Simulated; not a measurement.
## 2H-ScI2 monolayer in a perpendicular field

Wanted: the out-of-plane response of the 2H-ScI2 monolayer. A positive field points along +c.

Method: plane-wave DFT, PBE-D3(BJ), built-in PAW.

Report form: the programs' logs are mostly left out.

### 1. Set-up

The cell holds 3 atoms: 2 I and 1 Sc. Cell: a = 3.988 Å, b = 3.988 Å, c = 38.824 Å, α = 90.0°, β = 90.0°, γ = 120.0°. Vacuum lies along c.

### 2. Relaxation

The starting cell is a guess, so the in-plane lattice and the atoms are relaxed first, with the slab cut off from its images along the normal.

File input.yaml:

```yaml
crystal:
  lattice:
    - [3.98772, 0.0, 0.0]
    - [-1.99386, 3.4534668232, 0.0]
    - [0.0, 0.0, 38.824277292]
  atoms:
    - { symbol: I, position: [0.3333333333, 0.6666666667, 0.4494610387] }
    - { symbol: Sc, position: [0.0, 0.0, 0.5], spin: 1.0 }
    - { symbol: I, position: [0.3333333333, 0.6666666667, 0.5505389613] }
  periodic: [true, true, false]
magnetization:
  spin_polarized: true
kpoints:
  mp_grid: { grid: [12, 12, 1] }
hamiltonian:
  xc: pbe
  dispersion: d3bj
scf:
  occupations: { method: fermi_dirac, width: 0.05 }
  convergence: { dr2_threshold: 1.0e-09 }
relax:
  f_tol: 0.004
  max_steps: 90
  cell: {}
output:
  write_potential: true
  write_density: true
  volumetric_format: npy
```

The run is started by

```bash
> dft run input.yaml --threads 2 --pin off --max-ram 3072MiB --backend cpu --events-out ev --progress --plain --runs-dir out
```

The job ended after 79 s (2 threads of Intel Xeon 6975P-C (Granite Rapids), shared host; peak memory 1 GiB; 2.6 min of CPU time).

Relaxation path:

| step | energy less that of the first step (eV) | largest force component (eV/Å) | volume (Å³) |
| --- | --- | --- | --- |
| 1 | 0.0000 | 0.4703 | 534.67 |
| 2 | -0.0360 | 0.2853 | 529.04 |
| 3 | -0.0554 | 0.0078 | 521.70 |
| 4 | -0.0578 | 0.0133 | 516.04 |
| 5 | -0.0580 | 0.0013 | 514.27 |
| 6* | -0.0575 | 0.0013 | 514.27 |

Relaxation steps marked * repeat the geometry before them on a plane-wave basis chosen anew for their cell, so energy and pressure can jump there.

The run keeps the 12 symmetry operations that it works with, so distortions that break them were not tested.

| cell as run | before | after | change |
| --- | --- | --- | --- |
| a (Å) | 3.988 | 3.911 | -1.9 % |
| b (Å) | 3.988 | 3.911 | -1.9 % |

The atoms that moved most (Å, along periodic axes as changes of fractional coordinates times the final cell, across vacuum about the mean position):

| atom | dx | dy | dz | length |
| --- | --- | --- | --- | --- |
| I3 | 0.000 | 0.000 | -0.062 | 0.062 |
| I1 | 0.000 | 0.000 | 0.062 | 0.062 |

The relaxed structure:

```xyz
3
Lattice="3.9109 0.0000 0.0000 -1.9555 3.3870 0.0000 0.0000 0.0000 38.8243" Properties=species:S:1:pos:R:3
I     0.0000    2.2580   17.5116
Sc    0.0000    0.0000   19.4121
I     0.0000    2.2580   21.3127
```

Numbers from this step:

```
energy at zero smearing : -17165.8164 eV
total moment            : 0.9628 μB
site moments            : -7.95e-4, 0.5577, -7.95e-4 μB
```

Site moment by atom:

| atom | site moment (μB) |
| --- | --- |
| I1 | -0.001 |
| Sc2 | 0.558 |
| I3 | -0.001 |

The lattice constant a goes from 3.988 to 3.911 Å.

### 3. Single point, field 0

A sawtooth potential applies the field, turning back in the middle of the vacuum. With the dipole correction the typed value is the field outside the slab. The induced dipole is small, so the SCF threshold is tight.

The cell differs from the one that the last finished run ended in (c 38.824 → 21.801 Å).

File input.yaml:

```yaml
crystal:
  lattice:
    - [3.910918329, 0.0, 0.0]
    - [-1.9554591645, 3.386954625, 0.0]
    - [0.0, 0.0, 21.8010337618]
  atoms:
    - { symbol: I, position: [0.3333333333, 0.6666666667, 0.4128244605] }
    - { symbol: Sc, position: [0.0, 0.0, 0.5], spin: 0.56 }
    - { symbol: I, position: [0.3333333333, 0.6666666667, 0.5871755395] }
magnetization:
  spin_polarized: true
kpoints:
  mp_grid: { grid: [12, 12, 1] }
  band_path:
    path: [[0, 0, 0], [0.5, 0, 0], [0.33333333, 0.33333333, 0], [0, 0, 0]]
    npoints: 16
hamiltonian:
  xc: pbe
  dispersion: d3bj
scf:
  occupations: { method: fermi_dirac, width: 0.02585 }
  convergence: { dr2_threshold: 1.0e-10 }
efield:
  axis: 3
  dipole_correction: true
  ramp_position: 0.97
  ramp_width: 0.06
  amplitude: 0
output:
  dos: { projected: true, e_range: [-6, 5] }
  write_potential: true
  write_density: true
  volumetric_format: npy
  elf: true
```

It took 17 s on 2 threads; peak memory 0.76 GiB.

This step gave:

- energy at zero smearing: -17165.8184 eV
- total moment: 0.9900 μB
- site moments: -7.66e-4, 0.5730, -7.66e-4 μB
- dipole along the normal: -6.02e-7 e·Å
- gap along the path: 0.0684 eV
- ionisation energy, upper face: 3.703 eV
- electron affinity, upper face: 3.634 eV
- gap, the smaller of path and mesh: 0.0684 eV

Running mean over a fixed 2.8 Å (it still follows the layers) of the planar mean; the ramp of the sawtooth is left out. The electron's electrostatic potential energy less the Fermi level by z:

z (Å), electron's electrostatic potential energy less the Fermi level (eV) and a bar from the least value:
```
        3       3.68 ##############################
        4       3.68 ##############################
        5       3.68 ##############################
        6       3.62 ##############################
        7       2.61 ###########################
        8       0.06 ##################
        9      -2.62 #########
       10      -5.34 #
       11      -5.50 
       12      -5.07 #
       13      -2.08 ###########
       14       0.59 ####################
       15       3.03 ############################
       16       3.65 ##############################
       17       3.68 ##############################
       18       3.68 ##############################
```

The density of states has structure finer than the step of the table below, so its rows give means over 0.2 eV, whole bins alone (the curve runs from -6 to 1.58 eV). Peaks (eV: height): total -4.81: 7.58, -3.44: 8.36, -3.27: 27.9, 1.03: 7.81, 1.44: 10.3; up -4.81: 5.28, -3.66: 4.35, -3.30: 20.6, -0.43: 2.71, 1.03: 7.81, 1.25: 4.79; down -4.73: 4.41, -3.63: 4.77, -3.27: 24.7, 1.44: 6.41.

Table of density of states by energy, zero at the Fermi level of the run, which the smearing sets inside the gap; means over each step; values in states/eV a cell:

| energy (eV) | total | up | down |
| --- | --- | --- | --- |
| -5.8 | 1.83 | 1.19 | 0.636 |
| -5.6 | 2.88 | 1.67 | 1.21 |
| -5.4 | 4.05 | 2.11 | 1.95 |
| -5.2 | 3.80 | 1.34 | 2.46 |
| -5.0 | 3.82 | 2.05 | 1.78 |
| -4.8 | 5.35 | 2.68 | 2.67 |
| -4.6 | 2.51 | 0.923 | 1.58 |
| -4.4 | 1.88 | 0.930 | 0.946 |
| -4.2 | 1.96 | 0.975 | 0.980 |
| -4.0 | 2.25 | 1.15 | 1.10 |
| -3.8 | 2.87 | 1.51 | 1.36 |
| -3.6 | 4.52 | 2.30 | 2.21 |
| -3.4 | 7.28 | 4.17 | 3.11 |
| -3.2 | 10.1 | 4.01 | 6.08 |
| -3.0 | 3.30 | 1.63 | 1.67 |
| -2.8 | 2.13 | 0.953 | 1.17 |
| -2.6 | 1.01 | 0.449 | 0.561 |
| -2.4 | 0.372 | 0.150 | 0.222 |
| -2.2 | 0 | 0 | 0 |
| -2.0 | 0 | 0 | 0 |
| -1.8 | 0 | 0 | 0 |
| -1.6 | 0 | 0 | 0 |
| -1.4 | 0 | 0 | 0 |
| -1.2 | 0 | 0 | 0 |
| -1.0 | 0 | 0 | 0 |
| -0.8 | 0.616 | 0.616 | 0 |
| -0.6 | 1.26 | 1.26 | 0 |
| -0.4 | 1.86 | 1.86 | 0 |
| -0.2 | 1.12 | 1.12 | 0 |
| 0.0 | 0.244 | 0.0988 | 0.145 |
| 0.2 | 1.17 | 0 | 1.17 |
| 0.4 | 1.90 | 0 | 1.90 |
| 0.6 | 1.41 | 0 | 1.41 |
| 0.8 | 1.01 | 0.741 | 0.268 |
| 1.0 | 3.59 | 3.59 | 0 |
| 1.2 | 3.05 | 3.05 | 0 |
| 1.4 | 5.44 | 3.73 | 1.71 |

Projected DOS per atom over height of the atomic layer and energy from the Fermi level. Layers: I Sc I from below.

Ten even steps from '0' (0.00 states/eV) to '9' (5.16 states/eV), each cell a mean:
```
090
050
020
020
010
020
020
000
000
000
000
000
101
303
616
202
101
101
303
303
212
101
```
Columns: height of the atomic layer (Å) from 9 to 12.8; rows upwards: energy from the Fermi level (eV) from -5.96 to 1.6.

Projected DOS per atom, spin up over height of the atomic layer and energy from the Fermi level. Layers: I Sc I from below.

Values in states/eV, 22 rows by 3 columns, each cell a mean:
```
0.19 3.26 0.19
0.19 2.88 0.19
0.07 0.67 0.07
0.00 0.00 0.00
0.00 0.06 0.00
0.05 1.14 0.05
0.05 1.16 0.05
0.00 0.07 0.00
0.00 0.00 0.00
0.00 0.00 0.00
0.00 0.00 0.00
0.05 0.02 0.05
0.27 0.10 0.27
0.83 0.22 0.83
1.73 0.39 1.73
0.74 0.20 0.74
0.47 0.12 0.47
0.41 0.09 0.41
0.98 0.26 0.98
0.75 0.19 0.75
0.77 0.34 0.77
0.43 0.22 0.43
```
Columns: height of the atomic layer (Å) from 9 to 12.8; rows upwards: energy from the Fermi level (eV) from -5.96 to 1.6.

Projected DOS per atom, spin down over height of the atomic layer and energy from the Fermi level. Layers: I Sc I from below.

Values in states/eV, 22 rows by 3 columns, each cell a mean:
```
0.15 1.90 0.15
0.00 0.00 0.00
0.02 0.48 0.02
0.04 1.53 0.04
0.02 0.49 0.02
0.00 0.00 0.00
0.00 0.00 0.00
0.00 0.00 0.00
0.00 0.00 0.00
0.00 0.00 0.00
0.00 0.00 0.00
0.07 0.02 0.07
0.39 0.12 0.39
0.95 0.20 0.95
1.66 0.35 1.66
0.73 0.16 0.73
0.46 0.10 0.46
0.44 0.09 0.44
1.07 0.25 1.07
0.95 0.26 0.95
0.68 0.27 0.68
0.20 0.08 0.20
```
Columns: height of the atomic layer (Å) from 9 to 12.8; rows upwards: energy from the Fermi level (eV) from -5.96 to 1.6.

Deep bands are left out, so band numbers here count from the lowest band kept and differ from the log's. Electronic bands along the path, in eV, zero at the Fermi level of the run, which the smearing sets inside the gap; # counts the bands kept:

| point | up #7 | up #8 | up #9 | up #10 | down #7 | down #8 | down #9 | down #10 |
| --- | --- | --- | --- | --- | --- | --- | --- | --- |
| Γ | -0.09 | 1.02 | 1.02 | 1.27 | 0.66 | 1.50 | 1.50 | 1.60 |
| halfway | -0.47 | 0.96 | 1.10 | 1.38 | 0.39 | 1.58 | 1.62 | 1.72 |
| M | -0.85 | 1.42 | 1.43 | 1.81 | 0.05 | 2.05 | 2.07 | 2.21 |
| halfway | -0.42 | 1.20 | 1.58 | 1.75 | 0.47 | 1.97 | 1.99 | 2.24 |
| K | -0.02 | 0.92 | 1.60 | 1.71 | 0.88 | 1.79 | 1.83 | 2.31 |
| halfway | -0.41 | 0.85 | 1.27 | 1.39 | 0.46 | 1.45 | 1.63 | 1.94 |
| Γ | -0.09 | 1.02 | 1.02 | 1.27 | 0.66 | 1.50 | 1.50 | 1.60 |

Spin density in the ca plane at fractional y = 0.667, with atoms of I within 0.2 Å of it.

Values in units of 1e-2 e/Å³, 6 rows by 16 columns, each cell a mean:
```
 0.0  0.0  0.0  0.0  0.0  0.0  0.1  0.3  2.4  4.2  0.6  0.1  0.0  0.0  0.0  0.0
 0.0  0.0  0.0  0.0  0.0  0.0  0.1  0.2  2.1  3.6  0.5  0.1  0.0  0.0  0.0  0.0
 0.0  0.0  0.0  0.0  0.0  0.0  0.1 -0.1  0.8  1.3  0.0  0.0  0.1  0.0  0.0  0.0
 0.0  0.0  0.0  0.0  0.0  0.1  0.2 -0.1 -0.2  0.0 -0.3  0.1  0.2  0.0  0.0  0.0
 0.0  0.0  0.0  0.0  0.0  0.1  0.2 -0.1  0.0  0.3 -0.3  0.1  0.1  0.0  0.0  0.0
 0.0  0.0  0.0  0.0  0.0  0.0  0.0  0.0  1.2  2.0  0.2  0.0  0.1  0.0  0.0  0.0
```
Columns run along c (16.0 Å, from fractional 0.09 to 0.82 of the cell), rows up along a (3.9 Å). Atoms in or near the plane, at fractional coordinates: I at (0.41, 0.33), I at (0.59, 0.33).

Valence density in the ca plane at fractional y = 0.667, with atoms of I within 0.2 Å of it. It is the smooth field of the valence electrons, not physical close to the nuclei.

Values in units of 1e0 e/Å³, 6 rows by 16 columns, each cell a mean:
```
0.0 0.0 0.0 0.0 0.0 0.0 0.1 0.1 0.1 0.1 0.1 0.1 0.0 0.0 0.0 0.0
0.0 0.0 0.0 0.0 0.0 0.0 0.1 0.2 0.1 0.1 0.2 0.1 0.0 0.0 0.0 0.0
0.0 0.0 0.0 0.0 0.0 0.0 0.5 1.0 0.3 0.1 0.7 0.8 0.1 0.0 0.0 0.0
0.0 0.0 0.0 0.0 0.0 0.1 2.6 9.5 0.5 0.2 5.1 7.2 0.2 0.0 0.0 0.0
0.0 0.0 0.0 0.0 0.0 0.1 1.8 6.4 0.4 0.2 3.4 4.8 0.2 0.0 0.0 0.0
0.0 0.0 0.0 0.0 0.0 0.0 0.3 0.6 0.2 0.1 0.4 0.5 0.1 0.0 0.0 0.0
```
Columns run along c (16.0 Å, from fractional 0.09 to 0.82 of the cell), rows up along a (3.9 Å). Atoms in or near the plane, at fractional coordinates: I at (0.41, 0.33), I at (0.59, 0.33).

Electrostatic potential energy in the ca plane at fractional y = 0.667, with atoms of I within 0.2 Å of it. With pseudopotentials it is smooth inside the atoms' cores, unlike the true potential.

Ten even steps from '0' (-19 eV) to '9' (4 eV), each cell a mean:
```
99999999999999999998888766678889999999999999
99999999999999999999988755678999999999999999
99999999999999999998888766778888999999999999
99999999999999999865467877777545799999999999
99999999999999998510004788862000379999999999
99999999999999997217721688840584058999999999
99999999999999997139940688830898048999999999
99999999999999997206611788840373058999999999
99999999999999998620015788873000479999999999
99999999999999999876677777777656899999999999
```
Columns run along c (16.0 Å, from fractional 0.09 to 0.82 of the cell; values clipped at the 3rd and 97th percentile), rows up along a (3.9 Å). Atoms in or near the plane, at fractional coordinates: I at (0.41, 0.33), I at (0.59, 0.33).

The gap is 0.07 eV, with the valence edge 3.70 eV and the conduction edge 3.63 eV under the upper vacuum level. Spin-orbit coupling, left out in this run, matters for the bands of elements this heavy.

### 4. Atoms held, field 0.1 V/Å

Edit input.yaml of step 3 so:

```diff
@@ -27,5 +27,4 @@
   ramp_width: 0.06
-  amplitude: 0
+  amplitude: 0.1
 output:
-  dos: { projected: true, e_range: [-6, 5] }
   write_potential: true
@@ -33,2 +32 @@
   volumetric_format: npy
-  elf: true
```

Run time: 17 s. Hardware: 2 threads; peak memory 0.76 GiB; 33 s of CPU time.

The dipole is 0.0432 e·Å, and the gap 0.068 eV.

### 5. Atoms held, field -0.1 V/Å

Edit input.yaml of step 4 so:

```diff
@@ -27,3 +27,3 @@
   ramp_width: 0.06
-  amplitude: 0.1
+  amplitude: -0.1
 output:
```

Elapsed: 17 s, on 2 threads; peak memory 0.76 GiB.

The dipole is -0.0432 e·Å, and the gap 0.068 eV.

### 6. Response, atoms held

This step: plane-wave DFT, PBE-D3(BJ), built-in PAW; response to a field along the normal, atoms held.

The dipoles give the slope, and the difference of two potentials shows where the field is screened.

This step gave:

```
equivalent conductor thickness p/(ε₀AE) : 5.896 Å
distance between the outer atoms        : 3.801 Å
```

The dipole of the cell by applied field:

| applied field (V/Å) | dipole of the cell (e·Å) |
| --- | --- |
| -0.1000 | -0.0432 |
| 0.0000 | -6.0e-7 |
| 0.1000 | 0.0432 |

The total moment stays at 0.990 μB for applied field from -0.1 to 0.1 V/Å.

Local field over the applied field, running mean. From the potentials at -0.1 and 0.1 V/Å; running mean over 2.5 Å. Table of local field over applied field by z:

z (Å), local field over applied field and a bar from the least value:
```
     4.07      0.999 ##############################
     4.51      0.998 ##############################
     4.80      0.996 ##############################
     5.23      0.990 ##############################
     5.52      0.983 #############################
     5.96      0.959 #############################
     6.25      0.929 ############################
     6.69      0.850 #########################
     6.98      0.773 ######################
     7.41      0.633 ##################
     7.70      0.532 ##############
     8.14      0.377 #########
     8.43      0.281 ######
     8.87      0.166 ##
     9.30      0.111 
     9.59      0.104 
    10.03      0.114 
    10.32      0.126 #
    10.76      0.135 #
    11.05      0.135 #
    11.48      0.126 #
    11.77      0.114 
    12.21      0.104 
    12.50      0.111 
    12.94      0.166 ##
    13.37      0.281 ######
    13.66      0.377 #########
    14.10      0.532 ##############
    14.39      0.633 ##################
    14.82      0.773 ######################
    15.12      0.850 #########################
    15.55      0.929 ############################
    15.84      0.959 #############################
    16.28      0.983 #############################
    16.57      0.990 ##############################
    17.00      0.996 ##############################
    17.30      0.998 ##############################
    17.73      0.999 ##############################
```

Electrons, planar mean, per unit field. The induced electron density by z:

| z (Å) | induced electron density (e/Å³ per V/Å) |
| --- | --- |
| 4.5 | 8.8e-6 |
| 5.0 | 2.6e-5 |
| 5.5 | 7.5e-5 |
| 6.0 | 2.1e-4 |
| 6.5 | 5.7e-4 |
| 7.0 | 0.00142 |
| 7.5 | 0.00286 |
| 8.0 | 0.00334 |
| 8.5 | 0.00137 |
| 9.0 | 8.8e-4 |
| 9.5 | 9.1e-5 |
| 10.0 | -0.00142 |
| 10.5 | -6.9e-4 |
| 11.0 | 5.7e-5 |
| 11.5 | 0.00131 |
| 12.0 | 7.8e-4 |
| 12.5 | -1.9e-4 |
| 13.0 | -0.00123 |
| 13.5 | -0.00208 |
| 14.0 | -0.00346 |
| 14.5 | -0.00225 |
| 15.0 | -0.00100 |
| 15.5 | -3.9e-4 |
| 16.0 | -1.4e-4 |
| 16.5 | -4.9e-5 |
| 17.0 | -1.7e-5 |
| 17.5 | -5.8e-6 |

By hand: between -0.1 and 0.1 V/Å the dipole changes by 0.08631 e·Å, a slope of 0.4316 e·Å²/V. A perfect conductor of thickness t has p = ε₀AEt, so t = 180.95 × 0.4316 / 13.246 = 5.90 Å (e/ε₀ = 180.95 V·Å, A in Å²).

The induced dipole is that of a conductor 5.90 Å thick.

### 7. Results

```yaml
gap_without_field: 0.0684 eV
ionisation_energy_upper_face: 3.70 eV
electron_affinity_upper_face: 3.63 eV
equivalent_conductor_thickness_atoms_held: 5.90 Å
```

In words: The induced dipole equals that of a perfect conductor 5.90 Å thick, while the outer atoms lie 3.80 Å apart; an out-of-plane ε follows only once a thickness t is chosen, by 1 − 1/ε = 5.90 Å / t. The gap stays within 0.01 eV of 0.07 eV over the fields run, up to 0.1 V/Å in size. Semilocal functionals give gaps that are too small, and excitons are not included. The magnetic order is the one reached from the typed start; other orders were not compared. Spin-orbit coupling is left out, which matters for the bands of elements this heavy.

[Logs are printed without paths, hosts, clocks, repeated set-up lines and the standing remarks that a program may print on its own settings, such as how far it seeks lower states.]

[Hosts, paths, dates, database ids (printed as entryN), source tags and the programs' standing remarks are cut or masked in the printed files.]

[Maps of the electrostatic potential energy from the program leave out the sawtooth potential of an applied field or a dipole correction, so their vacuum need not be flat; planar profiles and work functions include it.]

[The density of states shown here was stored with 400 of the rows of the run's finer table, so its peaks can read low, often by over a quarter, or be missed, and its means over a window can be off by a tenth or more.]
